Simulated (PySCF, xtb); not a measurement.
Mo(NH)(F)2(Cl)2 (Cl₂F₂HMoN), SMILES [NH]=[Mo]([F])([F])([Cl])[Cl], multiplicity 1.

Harmonic wavenumbers (cm⁻¹) from GFN2-xTB in xtb at its own minimum, in rising order: 74, 149, 180, 239, 259, 264, 266, 266, 311, 441, 517, 598, 605, 1024, 3457.

Problem. What does PBE-D3(BJ)/def2-SVP (PySCF) give at its own minimum? (Estimate from the structure and the level; the computed values follow.)

Solution. 75, 159, 209, 224, 236, 265, 270, 338, 394, 440, 535, 630, 687, 1051, 3540. Paired by order, the mean absolute difference is 32 cm⁻¹ and the zero-point energies are 12.4 and 12.9 kcal/mol.
